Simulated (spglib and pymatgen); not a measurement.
```yaml
crystal:
  lattice:
    - [5.58388, 0.00000, 0.00000]
    - [0.00000, 6.00227, 0.00000]
    - [-5.46577, 0.00000, 8.04043]
  atoms:
    - { symbol: Na, position: [0.00000, 0.00000, 0.00000] }
    - { symbol: Na, position: [0.00000, 0.50000, 0.50000] }
    - { symbol: Pr, position: [0.77308, 0.07155, 0.25331] }
    - { symbol: Pr, position: [0.22692, 0.92845, 0.74669] }
    - { symbol: Pr, position: [0.22692, 0.57155, 0.24669] }
    - { symbol: Pr, position: [0.77308, 0.42845, 0.75331] }
    - { symbol: Ru, position: [0.50000, 0.50000, 0.00000] }
    - { symbol: Ru, position: [0.50000, 0.00000, 0.50000] }
    - { symbol: O, position: [0.84284, 0.32718, 0.05107] }
    - { symbol: O, position: [0.15716, 0.67282, 0.94893] }
    - { symbol: O, position: [0.15716, 0.82718, 0.44893] }
    - { symbol: O, position: [0.84284, 0.17282, 0.55107] }
    - { symbol: O, position: [0.61399, 0.45173, 0.23090] }
    - { symbol: O, position: [0.38601, 0.54827, 0.76910] }
    - { symbol: O, position: [0.38601, 0.95173, 0.26910] }
    - { symbol: O, position: [0.61399, 0.04827, 0.73090] }
    - { symbol: O, position: [0.73194, 0.78096, 0.06725] }
    - { symbol: O, position: [0.26806, 0.21904, 0.93275] }
    - { symbol: O, position: [0.26806, 0.28096, 0.43275] }
    - { symbol: O, position: [0.73194, 0.71904, 0.56725] }
```

Task: Give it as an XYZ file.

Result: 
```xyz
20
Lattice="5.5839 0.0000 0.0000 0.0000 6.0023 0.0000 -5.4658 0.0000 8.0404" Properties=species:S:1:pos:R:3 pbc="T T T"
Na     0.0000     0.0000     0.0000
Na    -2.7329     3.0011     4.0202
Pr     2.9323     0.4295     2.0367
Pr    -2.8141     5.5728     6.0037
Pr    -0.0813     3.4306     1.9835
Pr     0.1994     2.5717     6.0569
Ru     2.7919     3.0011     0.0000
Ru     0.0591     0.0000     4.0202
O      4.4272     1.9638     0.4106
O     -4.3091     4.0384     7.6298
O     -1.5762     4.9650     3.6096
O      1.6943     1.0373     4.4308
O      2.1664     2.7114     1.8565
O     -2.0483     3.2909     6.1839
O      0.6846     5.7125     2.1637
O     -0.5665     0.2897     5.8767
O      3.7195     4.6875     0.5407
O     -3.6014     1.3147     7.4997
O     -0.8685     1.6864     3.4795
O      0.9866     4.3159     4.5609
```

The structure is the DFT-relaxed one (GGA, GGA+U or r2SCAN) of Materials Project entry mp-542512. (spglib and pymatgen; tolerance 0.01 Å.)
